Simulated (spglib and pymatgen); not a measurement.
## CsGaH4: a form to analyse

This cell was written in a non-standard basis with a shifted origin.

```cif
data_H16Cs4Ga4
_chemical_formula_sum 'Cs4 Ga4 H16'
_space_group_name_H-M_alt 'P 1'
_space_group_IT_number 1
_cell_length_a 10.19638
_cell_length_b 11.88426
_cell_length_c 8.11170
_cell_angle_alpha 90.000
_cell_angle_beta 90.000
_cell_angle_gamma 149.090
loop_
_space_group_symop_operation_xyz
  'x, y, z'
loop_
_atom_site_label
_atom_site_type_symbol
_atom_site_fract_x
_atom_site_fract_y
_atom_site_fract_z
_atom_site_occupancy
Cs1 Cs 0.77427 0.69560 0.83009 1
Cs2 Cs 0.90515 0.19560 0.50153 1
Cs3 Cs 0.27427 0.69560 0.00153 1
Cs4 Cs 0.40515 0.19560 0.33009 1
Ga1 Ga 0.02971 0.19560 0.96949 1
Ga2 Ga 0.64971 0.69560 0.36213 1
Ga3 Ga 0.52971 0.19560 0.86213 1
Ga4 Ga 0.14971 0.69560 0.46949 1
H1 H 0.38090 0.90749 0.35469 1
H2 H 0.50611 0.69560 0.28649 1
H3 H 0.95712 0.48371 0.35469 1
H4 H 0.29852 0.98371 0.97693 1
H5 H 0.41841 0.19560 0.72404 1
H6 H 0.91841 0.19560 0.10758 1
H7 H 0.22230 0.40749 0.85469 1
H8 H 0.88090 0.90749 0.47693 1
H9 H 0.17331 0.19560 0.04513 1
H10 H 0.67331 0.19560 0.78649 1
H11 H 0.76101 0.69560 0.22404 1
H12 H 0.45712 0.48371 0.47693 1
H13 H 0.72230 0.40749 0.97693 1
H14 H 0.79852 0.98371 0.85469 1
H15 H 0.26101 0.69560 0.60758 1
H16 H 0.00611 0.69560 0.54513 1
```

Task: Find the space group, the conventional cell and the occupied Wyckoff positions.

Result: Orthorhombic, point group mmm, Pearson symbol oP24; the primitive cell holds 24 atoms. Sites, in one of the equivalent choices of origin:

Space group Pnma (No. 62); a = 10.196 Å, b = 6.105 Å, c = 8.112 Å, α = β = γ = 90.00°

```
atom  site  symmetry       x       y       z
----  ----  --------  ------  ------  ------
Cs      4c       .m.  0.1846  0.2500  0.6643
Ga      4c       .m.  0.0600  0.2500  0.1963
H       4c       .m.  0.4164  0.2500  0.3793
H       4c       .m.  0.1713  0.2500  0.0582
H       8d         1  0.0793  0.0381  0.3111
```

Structure: Materials Project mp-1191351, relaxed with DFT. (spglib and pymatgen; tolerance 0.01 Å.)
